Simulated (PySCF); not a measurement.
Members of the series nitrenes, diatomics and small unsaturated species; each row names its spin state. All species are isolated molecules in the gas phase. One relaxed conformer stands for each flexible species; it need not be the lowest. Strings in code marks are SMILES.

Method: B3LYP-D3(BJ)/def2-TZVP run with PySCF 2.14.0. B3LYP has the VWN-RPA correlation part, as in Gaussian. 

| species | dipole moment (D) | highest occupied spin orbital (eV) |
|---|---|---|
| multiplicity 1 (`[AlH]` (lower singlet)) | 0.21 | – |
| multiplicity 1 (`[C-]#[S+]` (lower singlet)) | 1.94 | – |
| multiplicity 3 (`B=O` (excited triplet)) | 0.79 | -6.37 |
| multiplicity 1 (`[SiH2]=[SiH2]` (lower singlet)) | 0.00 | – |
